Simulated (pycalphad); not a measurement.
All values are pycalphad results on the COST 507 light-alloy database (1999) (1 atm), not direct measurements. The data set is of 1999 and partly superseded. Kinetics are ignored, which matters at the lower temperatures.

Zr-1.44V (at.%): equilibrium cooling sequence

```tsv
T (°C)	phases above	phases below
1837.9	LIQUID	BCC_A2 + LIQUID
1806.3	BCC_A2 + LIQUID	BCC_A2
850.2	BCC_A2	BCC_A2 + HCP_A3
840.9	BCC_A2 + HCP_A3	HCP_A3
586.6	HCP_A3	HCP_A3 + V2ZR
```

Changes were sought between steps of 40 K, so a narrower field can be missed.

Database names, with the compositions (at.%) that they take in these runs: V2ZR: V 67 Zr 33. BCC_A2 is bcc; HCP_A3 is hcp.
